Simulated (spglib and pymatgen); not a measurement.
## Ce2In8Pt in P4/mmm

```cif
data_Ce2In8Pt
_chemical_formula_sum 'Ce2 In8 Pt1'
_space_group_name_H-M_alt 'P4/mmm'
_space_group_IT_number 123
_space_group_name_Hall '-P 4 2'
_cell_length_a 4.73561
_cell_length_b 4.73561
_cell_length_c 12.16540
_cell_angle_alpha 90.000
_cell_angle_beta 90.000
_cell_angle_gamma 90.000
loop_
_atom_site_label
_atom_site_type_symbol
_atom_site_symmetry_multiplicity
_atom_site_Wyckoff_symbol
_atom_site_fract_x
_atom_site_fract_y
_atom_site_fract_z
_atom_site_occupancy
Ce1 Ce 2 g 0.00000 0.00000 0.30821 1
In1 In 4 i 0.00000 0.50000 0.12306 1
In2 In 2 e 0.00000 0.50000 0.50000 1
In3 In 2 h 0.50000 0.50000 0.30512 1
Pt1 Pt 1 a 0.00000 0.00000 0.00000 1
```

Problem. Describe the stacking of atomic layers parallel to (101) and the surface mesh of an ideal cut.

Solution. Surface mesh 4.736 Å × 13.055 Å, angle 90.0°, area 61.82 Å². The stacking repeats (up to a lateral shift) every 4.413 Å. Layers (atoms within 0.1 Å grouped), per mesh:

```
layer  height (Å)  atoms  gap to next (Å)
-----  ----------  -----  ---------------
1            0.00     In             0.30
2            0.30     Ce             0.50
3            0.80     In             0.32
4            1.12     In             0.54
5            1.66  Pt In             0.54
6            2.21     In             0.32
7            2.52     In             0.50
8            3.02     Ce             0.30
9            3.33     In             0.54
10           3.87     In             0.54
```

Structure: Materials Project mp-1103614, relaxed with DFT. Worked out with spglib and pymatgen to 0.01 Å.
